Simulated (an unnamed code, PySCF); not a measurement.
Ways to break one bond of COB(F)F [difluoro(methoxy)borane]:

A. COB(F)F → [O]B(F)F + [CH3] (CH3)
B. COB(F)F [difluoro(methoxy)borane] -> [CH2]OB(F)F + H atom
C. COB(F)F [difluoro(methoxy)borane] -> CO[B]F + F atom
D. COB(F)F [difluoro(methoxy)borane] → F[B]F + C[O]

Quantity: bond dissociation energy (enthalpy at 298 K, with B3LYP-D3(BJ) rigid-rotor harmonic-oscillator terms), kcal/mol. Each molecule is optimised on its own at B3LYP-D3(BJ)/def2-TZVP (unnamed code), one conformer each, not searched for the lowest. Frequencies are from the unnamed code or PySCF. Cores are frozen in the correlated levels unless marked. Open shells are spin-unrestricted. No spin-orbit coupling. Non-relativistic. CBS(X,Y): correlation extrapolated as X^-3; Hartree-Fock from the larger set. The bracket is a focal-point correction in the basis named.

```json
[
 {"": "A", "HSE06-D3(BJ)/def2-TZVPD (unnamed code + dftd3)": "92.9", "RPA@PBE/cc-pVQZ (unnamed code)": "92.1", "SCS-MP2/cc-pVDZ (unnamed code)": "92.9", "RI-MP2/CBS(cc-pVTZ,cc-pVQZ)+[CCSD(T)-MP2]/cc-pVTZ (unnamed code)": "96.8"},
 {"": "B", "HSE06-D3(BJ)/def2-TZVPD (unnamed code + dftd3)": "94.4", "RPA@PBE/cc-pVQZ (unnamed code)": "97.6", "SCS-MP2/cc-pVDZ (unnamed code)": "95.5", "RI-MP2/CBS(cc-pVTZ,cc-pVQZ)+[CCSD(T)-MP2]/cc-pVTZ (unnamed code)": "99.7"},
 {"": "C", "HSE06-D3(BJ)/def2-TZVPD (unnamed code + dftd3)": "165.5", "RPA@PBE/cc-pVQZ (unnamed code)": "159.1", "SCS-MP2/cc-pVDZ (unnamed code)": "163.9", "RI-MP2/CBS(cc-pVTZ,cc-pVQZ)+[CCSD(T)-MP2]/cc-pVTZ (unnamed code)": "172.0"},
 {"": "D", "HSE06-D3(BJ)/def2-TZVPD (unnamed code + dftd3)": "131.7", "RPA@PBE/cc-pVQZ (unnamed code)": "132.3", "SCS-MP2/cc-pVDZ (unnamed code)": "140.0", "RI-MP2/CBS(cc-pVTZ,cc-pVQZ)+[CCSD(T)-MP2]/cc-pVTZ (unnamed code)": "140.4"}
]
```
